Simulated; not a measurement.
One thermal frame of Si (diamond structure), cell Si64, begun in the crystal structure [in the run: it stayed crystalline; mean temperature 830 K (target 840 K); density 2.19 g/cm³, volume +6 % from the start crystal's; mean pressure -1.5 GPa against a target of 0], 840 K, computed (plane waves, PAW) at several levels on the same positions and k-sampling (Γ only); no spin polarisation or spin-orbit coupling.

The frame comes from MD with PBE. The base level is PBE (cutoff 420 eV), whose static pressure on this k-sampling is -1.8 GPa. On the run's last frame a denser k-mesh moved the forces by 0.041 eV/Å rms, the static pressure by -0.49 GPa and the free energy by -100 meV/atom, which is about how far such values are converged. That check is the base level's. Differences between levels on one k-sampling err less than the absolute values. Cutoffs of the other levels: 500 eV for r2SCAN, the files' default (420 eV for most) otherwise. Volume per atom 21.31 Å³.

```
level   static pressure less the base's (GPa)  rms force change from the base (eV/Å)                            cost
------  -------------------------------------  -------------------------------------  ------------------------------
PBE                                         0                                      0                          (base)
r2SCAN                                    ___                                    ___         roughly 60 core-seconds
PBEsol                                    ___                                   0.04    very roughly 14 core-seconds
LDA                                       ___                                    ___  around 11 core-seconds (rough)
```

**Question.** Fill in the missing entries.

**Answer.** 
- r2SCAN, static pressure less the base's (GPa): -1.3
- r2SCAN, rms force change from the base (eV/Å): 0.07
- PBEsol, static pressure less the base's (GPa): -1.8
- LDA, static pressure less the base's (GPa): -3.2
- LDA, rms force change from the base (eV/Å): 0.07

The program is a code for electronic structure.
